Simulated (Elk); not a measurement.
Worked example: self-consistent single point of GeOs (Fm-3m, 2 atoms in the cell) in Elk.

Computed with PBE, all-electron FP-LAPW, Elk's shipped species files, LAPW+lo basis in Elk.

```
GeOs
1.0
    0.00000     2.79886     2.79886
    2.79886     0.00000     2.79886
    2.79886     2.79886     0.00000
Ge Os
1 1
Direct
  0.00000   0.00000   0.00000
  0.50000   0.50000   0.50000
```

Reference input (self-consistent single point, DFT, PBE, all-electron FP-LAPW, Elk's shipped species files, LAPW+lo basis): xctype = 20; rgkmax = 8; stype = 1; swidth = 0.00367493 Ha; ngridk = 8 8 8; gmaxvr = 16 1/bohr; nxoapwlo = 1; rmtscf = 0.96. This run's input differs from it in these lines:

```diff
@@ -7,3 +7,3 @@
 rgkmax
-  8.0
+  10.58
```

Log, with long lists cut:

```
│ Self-consistent loop started │
│ Loop number : 1 │
 total energy                :     -19390.1656202
│ Loop number : 2 │
 total energy                :     -19390.2050975
RMS change in Kohn-Sham potential (target) :   0.1442870909     (  0.1000000000E-05)
Absolute change in total energy (target)   :   0.3947733176E-01 (  0.1000000000E-03)
│ Loop number : 3 │
 total energy                :     -19389.9185113
RMS change in Kohn-Sham potential (target) :   0.1403814218     (  0.1000000000E-05)
Absolute change in total energy (target)   :   0.2767169153     (  0.1000000000E-03)
│ Loop number : 4 │
   [... lines left out ...]
Absolute change in total energy (target)   :   0.5339915333E-03 (  0.1000000000E-03)
│ Loop number : 14 │
 total energy                :     -19381.1501284
RMS change in Kohn-Sham potential (target) :   0.4058997458E-06 (  0.1000000000E-05)
Absolute change in total energy (target)   :   0.1382624796E-03 (  0.1000000000E-03)
│ Loop number : 15 │
 total energy                :     -19381.1501144
RMS change in Kohn-Sham potential (target) :   0.1476507613E-06 (  0.1000000000E-05)
Absolute change in total energy (target)   :   0.4854987492E-04 (  0.1000000000E-03)
Convergence targets achieved

│ Loop number : 16 │

Energies :
 Fermi                       :     0.264904720496
 total energy                :     -19381.1501070

Density of states at Fermi energy :    138.0953339
 (states/Hartree/unit cell)

Estimated indirect band gap :   0.1676594634E-02
 from k-point     24 to k-point     21
Estimated direct band gap   :   0.3302567573E-02
 at k-point     26

Charges :
 core                        :    64.00000000
 valence                     :    44.00000000
 interstitial                :    3.353865480
 muffin-tins (core leakage)
  species :    1 (Ge)
   atom    1                 :    30.11903476     (  0.5653128713E-03)
  species :    2 (Os)
   atom    1                 :    74.52709976     (  0.5008946857E-07)
 total in muffin-tins        :    104.6461345
 total calculated charge     :    107.9876648
 total charge                :    108.0000000
 error                       :   0.1233523574E-01

│ Self-consistent loop stopped │
```

The run converged in 16 iterations. The count includes the last loop, which Elk runs after its targets are met. Against the reference run the total energy falls by 91.2 meV/atom.

The starting cell was generated: these elements placed on a structure prototype, without a prior relaxation; it need not be a known phase or ordering of this composition. Its lattice was rescaled by a random factor within 2.5 % of one. Spin-orbit coupling is off. Spin polarisation is off. Values depend on the basis (sphere radii, cutoffs, local orbitals), which need not be converged. The log's line on a gap gives a spacing of levels on this mesh, which the program prints for metals too.
